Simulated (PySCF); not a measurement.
Gas-phase reaction: 3 H₃SiSiCl₃ → SiCl + 3 SiHCl₂ + 2 SiH₃Cl

Computed with PySCF (xtb for GFN2) and rigid-rotor harmonic-oscillator thermochemistry at 1 bar. † marks an energy on the PBE0/def2-TZVP geometry and frequencies; other levels use their own. MP2 and CCSD(T) freeze the core. Open shells (unrestricted): SiCl (multiplicity 2), SiHCl₂ (multiplicity 2); the rest are closed-shell singlets. GFN2 has no spin-polarisation term. Spin-orbit splitting is ignored; it lowers the true energy and changes the entropy of SiCl. H₃SiSiCl₃, SiHCl₂: computed as isolated molecules; such fragments, hydroxides, amides, oligomers or adducts are transient or little studied in the gas. MP2 isn't extrapolated to the basis-set limit. CCSD(T) isn't extrapolated to the basis-set limit.

```csv
level,"ΔH°(298 K), kJ"
BLYP/def2-TZVP†,637
CCSD(T)/def2-SVP†,?
GFN2-xTB,589
M06-2X/def2-TZVP†,?
MP2/def2-TZVPP†,787
PBE/def2-TZVP†,724
PBE0/def2-TZVP,742
r2SCAN/def2-TZVP†,?
LDA/def2-TZVP†,?
```

Question: Complete the blanks.

Answer: 
- CCSD(T)/def2-SVP†, ΔH°(298 K), kJ: 735
- M06-2X/def2-TZVP†, ΔH°(298 K), kJ: 733
- r2SCAN/def2-TZVP†, ΔH°(298 K), kJ: 744
- LDA/def2-TZVP†, ΔH°(298 K), kJ: 860
